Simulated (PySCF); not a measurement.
Gas-phase reaction: AlF3.NH3 + F → AlF3 + NH2 + HF

Method: PySCF energies plus ideal-gas RRHO corrections (1 bar). † marks an energy on the PBE0/def2-TZVP geometry and frequencies; other levels use their own. MP2 freezes the core. 6-31G* has spherical d functions here. Open shells (unrestricted): F (multiplicity 2, electronic degeneracy 6), NH2 (multiplicity 2); the rest are closed-shell singlets. Spin-orbit splitting is ignored; it lowers the true energy and changes the entropy of F. B3LYP is the form with VWN-RPA correlation. Adducts (AlF3.NH3) have no counterpoise correction, and HF, PBE, BLYP, B3LYP and PBE0 lack dispersion. AlF3.NH3: computed as isolated molecules; such fragments, hydroxides, amides, oligomers or adducts are transient or little studied in the gas. MP2 isn't extrapolated to the basis-set limit; its ΔH°(298 K) is 80.8 kJ in def2-SVP and 35.3 kJ in def2-TZVPP. The harmonic model lacks anharmonicity and excited electronic states, which grow with temperature; levels with a mode under 35 cm⁻¹ are left out. Soft modes under 120 cm⁻¹ make the harmonic entropy rough for AlF3.NH3.

```
level               ΔE electronic, kJ  ΔH°(298 K), kJ  ΔS°(298 K), J/K  ΔG°(800 K), kJ
------------------  -----------------  --------------  ---------------  --------------
B3LYP/def2-TZVP†                   62              39              134             -67
HF/6-31G*                         155             130              140              18
MP2/def2-SVP†                     104              81              134             -25
MP2/def2-TZVPP†                    58              35              134             -71
r2SCAN/def2-TZVP†                  72              49              134             -57
LDA/def2-TZVP†                     71              48              134             -58
ωB97M-V/def2-TZVP†                 82              59              134             -47
```
ΔH° is lowest at MP2/def2-TZVPP† and highest at HF/6-31G*. No reference value is set beside these.
